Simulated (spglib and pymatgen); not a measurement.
Space group P2₁/c (No. 14); a = 7.519 Å, b = 18.146 Å, c = 7.464 Å, α = γ = 90.00°, β = 111.38°

```csv
atom,site,symmetry,x,y,z
Eu,4e,1,0.2213,0.1844,0.0123
Eu,4e,1,0.2541,0.4381,0.0110
Eu,4e,1,0.2602,0.9396,0.0010
Ge,4e,1,0.2086,0.6265,0.0305
Ge,4e,1,0.6845,0.2586,0.0845
As,4e,1,0.0034,0.9416,0.2467
As,4e,1,0.0282,0.6856,0.2228
As,4e,1,0.4974,0.0654,0.2548
As,4e,1,0.4904,0.3050,0.2732
```

Problem. Do the factor-group analysis of the Γ-point phonons.

Solution. Point group 2/m, 36 atoms in the primitive cell, 108 modes. Γ = 27Ag + 27Bg + 27Au + 27Bu. Acoustic: Au + 2Bu. IR active: 26Au + 25Bu. Raman active: 27Ag + 27Bg. Silent: none. (Labels as in phonopy's character tables, standard setting.)

Problem. Which tensor components does the point group allow?

Solution. 
| Property | Value |
|---|---|
| Point group | 2/m |
| Centre of inversion | yes |
| Chiral (Sohncke) group | no |
| Spontaneous polarisation | forbidden |
| Dielectric tensor | 4 independent; non-zero ε11, ε22, ε33, ε13 |
| Piezoelectric tensor | all zero |
| Elastic tensor | 13 independent; non-zero C11, C12, C13, C15, C22, C23, C25, C33, C35, C44, C46, C55, C66 |

(Cartesian frame: b along y, a along x; Voigt indices.)

Coordinates from mp-1200526 of the Materials Project (computed, not measured). (spglib and pymatgen; tolerance 0.01 Å.)
